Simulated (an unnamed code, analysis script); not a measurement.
## Energy of spin spirals in EuAl2Si2

Wanted: E(q) and the moments of EuAl2Si2 along a path through the zone.

Calculated with the unnamed code; PBE with U = 6 eV on Eu f, PAW set soft_2.

## (1) The structure

It takes space group P-3m1 (No. 164, trigonal). Conventional cell: a = 4.181 Å, b = 4.181 Å, c = 7.259 Å, α = 90.00°, β = 90.00°, γ = 120.00°. Nearest to Eu lie 6 Si at 3.07 Å. Nearest to Al lie 4 Si at 2.54 to 2.67 Å. Nearest to Si lie 4 Al at 2.54 to 2.67 Å and 3 Eu at 3.07 Å. Farther neighbours are not listed.

As a file:

```cif
data_structure
_symmetry_space_group_name_H-M 'P 1'
_symmetry_Int_Tables_number 1
_cell_length_a 4.1810
_cell_length_b 4.1810
_cell_length_c 7.2590
_cell_angle_alpha 90.000
_cell_angle_beta 90.000
_cell_angle_gamma 120.000
_cell_volume 109.89
loop_
_atom_site_label
_atom_site_type_symbol
_atom_site_fract_x
_atom_site_fract_y
_atom_site_fract_z
_atom_site_occupancy
Eu1 Eu 0.00000 0.00000 0.00000 1
Al2 Al 0.33333 0.66667 0.62980 1
Al3 Al 0.66667 0.33333 0.37020 1
Si4 Si 0.33333 0.66667 0.26170 1
Si5 Si 0.66667 0.33333 0.73830 1
```

## (2) Starting state

The work starts on two spin channels, which tell the size of the moments.

input.yaml reads:

```yaml
crystal:
  lattice:
    - [4.181, 0.0, 0.0]
    - [-2.0905, 3.6208522132, 0.0]
    - [0.0, 0.0, 7.259]
  atoms:
    - { symbol: Eu, position: [0.0, 0.0, 0.0], spin: 7.0 }
    - { symbol: Al, position: [0.3333333333, 0.6666666667, 0.6298] }
    - { symbol: Al, position: [0.6666666667, 0.3333333333, 0.3702] }
    - { symbol: Si, position: [0.3333333333, 0.6666666667, 0.2617] }
    - { symbol: Si, position: [0.6666666667, 0.3333333333, 0.7383] }
magnetization:
  spin_polarized: true
kpoints:
  mp_grid: { grid: [8, 8, 4] }
hamiltonian:
  xc: pbe
  hubbard: { sites: [{ species: Eu, l: f, u_eff: 6.0 }] }
scf:
  occupations: { method: fermi_dirac, width: 0.05 }
  max_iter: 120
  convergence: { dr2_threshold: 1.0e-08 }
output:
  write_density: true
  write_potential: true
  elf: true
  volumetric_format: npy
```

On the command line:

```
$ dft run input.yaml --threads 1 --pin off --max-ram 2048MiB --backend cpu --events-out ev --progress --plain --runs-dir out
```

Numbers of over 12 decimals in the logs are rounded to 6 here.

The program printed:

```text
Eu: projections on atomic orbitals take those of the free atom [Kr 4d10] 4f7 5s2 5p6 5d0 6s2, of charge +0.00 (hamiltonian.pseudopotentials.projection_atoms); the dataset's partial waves leave at most 1.0e-3 of an orbital's norm unspanned inside its sphere
Al: projections on atomic orbitals take those of the free atom [Ne] 3s2 3p1, of charge +0.00 (hamiltonian.pseudopotentials.projection_atoms); the dataset's partial waves leave at most 3.3e-8 of an orbital's norm unspanned inside its sphere
Si: projections on atomic orbitals take those of the free atom [Ne] 3s2 3p2, of charge +0.00 (hamiltonian.pseudopotentials.projection_atoms); the dataset's partial waves leave at most 6.1e-8 of an orbital's norm unspanned inside its sphere
Engine: dft, aarch64-unknown-linux-gnu
Pseudopotentials: kind: paw
Pseudopotential: Eu, paw, valence charge 17, recommended cutoff 420 eV (normal), Eu.paw
Pseudopotential: Al, paw, valence charge 3, recommended cutoff 420 eV (normal), Al.paw
Pseudopotential: Si, paw, valence charge 4, recommended cutoff 420 eV (normal), Si.paw
Functional definition: PBE
  parameter kappa = 0.804
  parameter beta = 0.066725
  exchange = pbe_x(kappa = kappa, mu = beta*pi^2/3)
  correlation = pbe_c(beta = beta)
Crystal: 5 atoms, lattice volume = 109.892 Å³
Basis set: ecut = 420 eV, 2071 PW (Γ)
Bands: 29, of which v1, the nominal top of the filled ones, is band 16 counted from 1 (15 counted from 0)
Symmetry: 12 space group operations
Space group: P-3m1 (ITA 164), of the structure as read, at distance tolerance 4.8e-5 Å
Magnetic group: BNS 164.85 (UNI 1315), of the structure as read, at distance tolerance 4.8e-5 Å
k-points: 35 of 256
Non-local potential: Eu, projectors of the file, l = 0: 3, l = 1: 2, l = 2: 2, l = 3: 3
Non-local potential: Al, projectors of the file, l = 0: 2, l = 1: 2, l = 2: 1
Non-local potential: Si, projectors of the file, l = 0: 2, l = 1: 2, l = 2: 2
PAW form: soft (Blöchl's): semilocal exchange-correlation on the pseudo side does not see the compensation charge
PAW one-centre angular grid: Eu, 590 points (default); XC on 64 Gauss nodes
PAW one-centre angular grid: Al, 110 points (default); XC on 64 Gauss nodes
PAW one-centre angular grid: Si, 110 points (default); XC on 64 Gauss nodes
Initial density: superposition of atomic densities (chi_scale 0.1, normalization cell, long waves kept (reshape's long-wave potential 0.03 eV rms))
Initial wavefunctions: pseudopotential atomic-orbital guess
Functional: x = pbe(κ = 0.804, μ = 0.219515), c = pbe(β = 0.066725)
SCF iter   1: F=—  HF=-11113.337034 eV  |F-HF|=—  |Δ(HF+E_count)|=         —  Δρ=3.63e-2 (↑3.63e-2 ↓2.56e-2)  dr2=2.60e0  dr2_m=4.70e-1  M=6.980 μB ∫|m|=7.094 μB  β_m=0.30  ethr=3.10e-3  ⟨swp⟩=6.1  Hψ=10906  notcnv=0  defer=6
preconditioner: auto → Kerker (q_TF=auto, 2.209 Å⁻¹)  [metal: Δε(μ)=0.073 eV  Ē_g=8.655 eV  σ=0.050 eV  W_gap=0.35  n_scr=22 (ndim 8)  ℏωp=17.0 eV  f_vac=0.000  D(μ)=0.59/eV (n_scr^D=2)]
spin=Collinear: Kerker preconditioning applied to the charge; magnetization (m = ρ↑ − ρ↓) channel mixes plain (no charge-response kernel on spin).
SCF iter   2: F=—  HF=-11113.550676 eV  |F-HF|=—  |Δ(HF+E_count)|=   2.14e-1  Δρ=2.37e-2 (↑2.37e-2 ↓1.81e-2)  dr2=1.34e0  dr2_m=2.10e-1  M=6.993 μB ∫|m|=7.133 μB  β_m=0.54  ethr=3.10e-3  ⟨swp⟩=3.4  Hψ=4042  notcnv=0
SCF iter   3: F=—  HF=-11114.397931 eV  |F-HF|=—  |Δ(HF+E_count)|=   8.47e-1  Δρ=1.14e-2 (↑1.14e-2 ↓5.45e-3)  dr2=3.47e-1  dr2_m=2.48e-2  M=7.036 μB ∫|m|=7.229 μB  β_m=0.61  ethr=3.10e-3  ⟨swp⟩=3.4  Hψ=5488  notcnv=0
SCF iter   4: F=—  HF=-11114.474363 eV  |F-HF|=—  |Δ(HF+E_count)|=   7.64e-2  Δρ=2.41e-3 (↑2.41e-3 ↓2.27e-3)  dr2=2.43e-2  dr2_m=2.02e-3  M=7.040 μB ∫|m|=7.250 μB  β_m=0.70  ethr=1.12e-3  ⟨swp⟩=4.4  Hψ=6211  notcnv=0
SCF iter   5: F=—  HF=-11114.486884 eV  |F-HF|=—  |Δ(HF+E_count)|=   1.25e-2  Δρ=1.18e-3 (↑1.18e-3 ↓8.89e-4)  dr2=5.86e-3  dr2_m=2.44e-4  M=7.029 μB ∫|m|=7.235 μB  β_m=0.85  ethr=7.85e-5  ⟨swp⟩=2.8  Hψ=3295  notcnv=0
SCF iter   6: F=—  HF=-11114.493774 eV  |F-HF|=—  |Δ(HF+E_count)|=   6.89e-3  Δρ=1.03e-3 (↑1.03e-3 ↓2.34e-4)  dr2=1.50e-3  dr2_m=2.42e-4  M=7.024 μB ∫|m|=7.233 μB  β_m=0.92  ethr=1.89e-5  ⟨swp⟩=2.7  Hψ=3315  notcnv=0
SCF iter   7: F=—  HF=-11114.494122 eV  |F-HF|=—  |Δ(HF+E_count)|=   3.49e-4  Δρ=1.17e-4 (↑1.17e-4 ↓8.94e-5)  dr2=6.13e-5  dr2_m=1.04e-6  M=7.025 μB ∫|m|=7.237 μB  β_m=0.96  ethr=4.83e-6  ⟨swp⟩=2.9  Hψ=3943  notcnv=0
SCF iter   8: F=—  HF=-11114.494159 eV  |F-HF|=—  |Δ(HF+E_count)|=   3.67e-5  Δρ=8.34e-5 (↑8.34e-5 ↓2.39e-5)  dr2=1.74e-5  dr2_m=1.68e-6  M=7.025 μB ∫|m|=7.238 μB  β_m=0.98  ethr=1.98e-7  ⟨swp⟩=2.2  Hψ=2896  notcnv=0
Initial density: handed on by an earlier stage of this run
iter 1 solved again at ethr=7.63e-8 eV; its pass at ethr=3.23e-6 eV (dr2=2.37e-5 eV) is discarded
SCF iter   1: F=—  HF=-11114.494185 eV  |F-HF|=—  |Δ(HF+E_count)|=         —  Δρ=4.88e-5 (↑4.88e-5 ↓2.35e-5)  dr2=8.68e-6  dr2_m=4.61e-7  M=7.024 μB ∫|m|=7.237 μB  ethr=7.63e-8  ⟨swp⟩=2.5  Hψ=17874  notcnv=0
iteration 1: the SCF starts in the orbital order of the open f shells that the search before it chose, by its bands or by converging an SCF in each of two, with that order's moments; no other order was found more than 0.2 meV higher (one found slightly lower counts as degenerate)
preconditioner: auto → Kerker (q_TF=auto, 2.209 Å⁻¹)  [metal: Δε(μ)=0.011 eV  Ē_g=9.827 eV  σ=0.050 eV  W_gap=0.06  n_scr=22 (ndim 8)  ℏωp=18.1 eV  f_vac=0.000  D(μ)=1.10/eV (n_scr^D=2)]
spin=Collinear: Kerker preconditioning applied to the charge; magnetization (m = ρ↑ − ρ↓) channel mixes plain (no charge-response kernel on spin).
SCF iter   2: F=—  HF=-11114.494197 eV  |F-HF|=—  |Δ(HF+E_count)|=   1.22e-5  Δρ=4.06e-5 (↑4.06e-5 ↓3.12e-5)  dr2=3.85e-5  dr2_m=1.10e-7  M=7.024 μB ∫|m|=7.237 μB  β_m=0.30  ethr=2.80e-8  ⟨swp⟩=2.0  Hψ=3182  notcnv=0
SCF iter   3: F=—  HF=-11114.494194 eV  |F-HF|=—  |Δ(HF+E_count)|=   3.12e-6  Δρ=2.39e-5 (↑2.39e-5 ↓2.37e-5)  dr2=2.42e-5  dr2_m=9.70e-9  M=7.024 μB ∫|m|=7.237 μB  β_m=0.53  ethr=2.80e-8  ⟨swp⟩=1.5  Hψ=2355  notcnv=0
SCF iter   4: F=—  HF=-11114.494190 eV  |F-HF|=—  |Δ(HF+E_count)|=   3.68e-6  Δρ=2.00e-5 (↑2.00e-5 ↓8.27e-6)  dr2=2.77e-6  dr2_m=8.52e-8  M=7.024 μB ∫|m|=7.238 μB  β_m=0.47  ethr=2.80e-8  ⟨swp⟩=1.6  Hψ=2201  notcnv=0
SCF iter   5: F=—  HF=-11114.494190 eV  |F-HF|=—  |Δ(HF+E_count)|=   6.66e-7  Δρ=4.85e-6 (↑4.04e-6 ↓4.85e-6)  dr2=1.65e-7  dr2_m=2.04e-9  M=7.024 μB ∫|m|=7.238 μB  β_m=0.74  ethr=8.95e-9  ⟨swp⟩=1.6  Hψ=2365  notcnv=0
SCF iter   6: F=—  HF=-11114.494190 eV  |F-HF|=—  |Δ(HF+E_count)|=   2.16e-8  Δρ=1.06e-6 (↑1.06e-6 ↓9.40e-7)  dr2=1.10e-8  dr2_m=3.93e-11  M=7.024 μB ∫|m|=7.238 μB  β_m=0.87  ethr=5.32e-10  ⟨swp⟩=2.7  Hψ=2816  notcnv=0
SCF iter   7: F=-11114.494190 eV  HF=-11114.494190 eV  |F-HF|=1.15e-9  |Δ(HF+E_count)|=   1.70e-9  Δρ=4.42e-7 (↑4.39e-7 ↓4.42e-7)  dr2=1.61e-9  dr2_m=9.29e-12  M=7.024 μB ∫|m|=7.238 μB  ethr=3.23e-11  ⟨swp⟩=3.5  Hψ=4690  notcnv=0
SCF 1 converged in 7 iterations: F = -11114.494190 eV  dr2 = 1.61e-9
  greatest PAW one-centre occupation: 1.000 electrons in one spin orbital (limit 2), on the Eu atom at site 0 (counted from 0), in its partial waves of l = 0
SCF converged after 15 iterations (8 of them in the search for the orbital order of the open f shells)
Magnetization: 7.0241 μB (19.0120 up, 11.9880 down)
Absolute magnetization: 7.2383 μB (∫|ρ↑−ρ↓|, with the PAW one-centre terms)
Spin contamination: 0.0541 ħ² per cell (⟨S²⟩ above its minimum at these occupations)
Per-site moments (μB) at R_I (Å): [(6.871790, 1.267101), (-0.0076527, 1.047396), (-0.0076527, 1.047396), (-0.028033, 1.047396), (-0.028033, 1.047396)]
Free energy (F): -11114.494190 eV
Harris-Foulkes:  -11114.494190 eV  (|F-HF|=1.15e-9)
Internal energy: -11114.485566 eV  (E = F + TS)
E sigma→0 (E₀):  -11114.489878 eV
Entropy (-TS):   -0.008624 eV (-1.725 meV/atom)
Fermi energy:    7.904830 eV
--- Per-component energies (eV) ---
  E_band       = -18.498791
  E_kinetic    = 476.437938
  E_local      = -2711.818463  (includes V_loc(G=0)·N_el)
  E_nonlocal   = 549.464300
  E_hartree    = 1139.286894
  E_xc         = -366.507551
  E_vxc        = -353.600586  (∫ρ·V_xc dr)
  E_hubbard    = 0.186266  (on-site DFT+U / exact-exchange correction)
  E_vhub       = -20.508459  (the Hubbard potential's part of the band-sum identity)
  E_paw        = -8350.056532  (= ΣΔE_a)
  E_vpaw       = -237.047458  (= ΣTr[D̂ρ^β])
  E_aug_tail   = 0.000010  (compensation charges beyond the density's cutoff)
  E_ewald      = -1851.478428
  E_smearing   = -0.008624  (= −TS)
  E_closure    = 0.000000  (closes the sum)
  Σ components = -11114.494190   (vs F -11114.494190, Δ=0.00e0)
--- Band table (eV; the first three rows and the last of 70) ---
  k-point 0 ↑: bands = [... 12 lower, 6.0611, 6.1580, 6.5827, 6.5827, 8.1622, 8.4310, 8.4310, 8.7571, ... 9 higher]
  k-point 1 ↑: bands = [... 12 lower, 6.0633, 6.1580, 6.7696, 6.7696, 7.0283, 7.9295, 7.9295, 8.4412, ... 9 higher]
  k-point 2 ↑: bands = [... 12 lower, 6.0655, 6.1580, 6.1951, 7.2298, 7.2298, 7.2750, 7.2750, 8.4253, ... 9 higher]
  k-point 34 ↓: bands = [... 12 lower, 9.2672, 9.5458, 10.9467, 11.8389, 12.1572, 12.9360, 13.3340, 13.7046, ... 9 higher]
Occupation matrices written to <dir>
```

The job ended after 28 s (1 thread of Arm Neoverse V2, shared host; peak memory 0.49 GiB).

In the SCF lines HF is the Harris–Foulkes energy and dr2 the Hartree energy of the density residual, in eV; the loop may stop once dr2 is under the threshold and the program's other checks hold. Hψ counts applications of the Hamiltonian.

Spin moment in the atom's sphere by atom:

| atom | spin moment in the atom's sphere (μB) |
| --- | --- |
| Eu1 | 6.87 |
| Al2 | -0.01 |
| Al3 | -0.01 |
| Si4 | -0.03 |
| Si5 | -0.03 |

Tables count atoms from 1; parts of the log count from 0.

The run ends ferromagnetic, with a net moment of 7.02 μB a cell. With one Eu atom carrying the moment, parallel order of its images is forced by the cell, not found.

Spin density in the ac plane at fractional y = 0.333, with atoms of Al and Si within 0.2 Å of it.

Ten even steps from '_' (-1.05 × 1e-2 e/Å³) to '@' (3.90 × 1e-2 e/Å³), each cell a mean:
```
++##%%%%**==----::::::----==
++******++==--::::::::::----
==========--::....__....::--
----------::::..________..::
::------::::..__________..::
::::::::::....__............
::::::::::..................
..::::::..........::........
..::::::....................
..::::::::..................
::::::::::......::::::......
::::::::::::::::::::::::::::
::::::::::::::::::::::::::::
..::::::::....::::::::::....
..::::::........::::::......
..::::::........::::::......
..::::::::........::........
::::::::::::....::::::......
::::::::::::::::::::::::::::
----------::::::::::::::::::
--======--------::::::::----
==++++++====----------------
++##%%##**==--------------==
**%%@@@@**++==------------==
```
Columns run along a (4.2 Å), rows up along c (7.3 Å). Atoms in or near the plane, at fractional coordinates: Al at (0.67, 0.37), Si at (0.67, 0.74).

Valence density in the ac plane at fractional y = 0.333, with atoms of Al and Si within 0.2 Å of it. It is the smooth field of the valence electrons, not physical close to the nuclei.

Ten even steps from '0' (0.05 e/Å³) to '9' (0.39 e/Å³), each cell a mean:
```
24542111111111
22332122333321
11111235777642
21112358999964
32112489867985
42223599413897
43224699413797
43223589757996
32223468999975
22112346788653
11111234666532
11111234555432
11111233333332
21112233111233
32223342000144
43334453100245
44444554212355
44444444323444
44444333222233
33433211111112
23332110000001
23432100000001
24552100000000
24653100000001
```
Columns run along a (4.2 Å), rows up along c (7.3 Å). Atoms in or near the plane, at fractional coordinates: Al at (0.67, 0.37), Si at (0.67, 0.74).

ELF in the ac plane at fractional y = 0.333, with atoms of Al and Si within 0.2 Å of it. It is the smooth field of the valence electrons, not physical close to the nuclei.

Ten even steps from '_' (0.05) to '@' (0.86), each cell a mean:
```
__..::..____..--++****==..__
____________--**%%@@%%##--..
..________::**%%@@@@@@@@##==
--..____::++%%@@@@%%@@@@%%**
**--..::++##@@%%**++++##@@%%
##++--==##%%@@##==++==++%%@@
%%**==++##%%%%**::--::==%%@@
##**==++##%%%%##==::--**%%%%
**++--==**##%%%%##****##%%%%
++--::--==**####%%%%%%%%##**
--::::::--==**##%%%%%%##**++
--::::::----++**%%%%%%##++==
----::::--==++++======++++==
====--====++++::______..==++
**++==++**##**::__::____++##
##******##%%##--__..__..##%%
%%##**##%%%%%%**..____==%%%%
%%######%%%%%%##==::--**%%%%
####**######****==--==++**##
++========++====--::----====
............::............::
____..______________________
__......____________________
__..::::________::::::..____
```
Columns run along a (4.2 Å), rows up along c (7.3 Å). Atoms in or near the plane, at fractional coordinates: Al at (0.67, 0.37), Si at (0.67, 0.74).

## (3) Denser mesh

Levels at the Fermi energy are partly filled, so moments and energy differences can hang on the k-mesh, and the state is solved again on a denser one.

input.yaml, the sections that differ from step 2:

```yaml
crystal:
  lattice:
    - [4.181, 0.0, 0.0]
    - [-2.0905, 3.6208522132, 0.0]
    - [0.0, 0.0, 7.259]
  atoms:
    - { symbol: Eu, position: [0.0, 0.0, 0.0], spin: 6.87 }
    - { symbol: Al, position: [0.3333333333, 0.6666666667, 0.6298] }
    - { symbol: Al, position: [0.6666666667, 0.3333333333, 0.3702] }
    - { symbol: Si, position: [0.3333333333, 0.6666666667, 0.2617] }
    - { symbol: Si, position: [0.6666666667, 0.3333333333, 0.7383] }
kpoints:
  mp_grid: { grid: [11, 11, 6] }
basis:
  ecutwfc: 420.0
checkpoint:
  read: start
  write: ck
  compress: false
  write_wavefunctions: false
  write_every: 100000
# magnetization, hamiltonian, scf: as in step 2
# output: removed
```

On the command line:

```
$ dft run input.yaml --threads 4 --pin off --max-ram 8192MiB --backend cpu --events-out ev --progress --plain --runs-dir out
```

The program printed:

```text
[...]
Per-site moments (μB) at R_I (Å): [(6.871573, 1.267101), (-0.00808032, 1.047396), (-0.00808032, 1.047396), (-0.024102, 1.047396), (-0.024102, 1.047396)]
Free energy (F): -11114.498046 eV
[...]
Internal energy: -11114.493386 eV  (E = F + TS)
E sigma→0 (E₀):  -11114.495716 eV
Entropy (-TS):   -0.004659 eV (-0.932 meV/atom)
Fermi energy:    7.923714 eV
[...]
Occupation matrices written to <dir>
[key lines of the parts left out:]
SCF converged after 7 iterations
Magnetization: 7.0269 μB (19.0135 up, 11.9865 down)
```

Run time: 6.5 s. Hardware: 4 threads; peak memory 0.74 GiB.

Spin moment in the atom's sphere by atom:

| atom | spin moment in the atom's sphere (μB) |
| --- | --- |
| Eu1 | 6.87 |
| Al2 | -0.01 |
| Al3 | -0.01 |
| Si4 | -0.02 |
| Si5 | -0.02 |

The run ends ferromagnetic, with a net moment of 7.03 μB a cell, against 7.02 μB on the first mesh.

Each spiral starts from these moments, tilted 90° from the rotation axis z (a flat spiral), and is free to relax. Spin–orbit coupling is switched off, so the energy does not depend on how the axis lies in the crystal. The folder named start holds the saved collinear state, from which each run begins.

The runs on spinors take the mesh 12×12×4.

(Part 1 of 2 ends here.)

[Logs and program files are shortened in this print: banners, set-up blocks, solver, clock and traceback lines can be left out without a mark of their own.]

[Logs are printed without paths, hosts, clocks, repeated set-up lines and the standing remarks that a program may print on its own settings, such as how far it seeks lower states.]

[Hosts, paths, dates, database ids (printed as entryN), source tags and the programs' standing remarks are cut or masked in the printed files.]
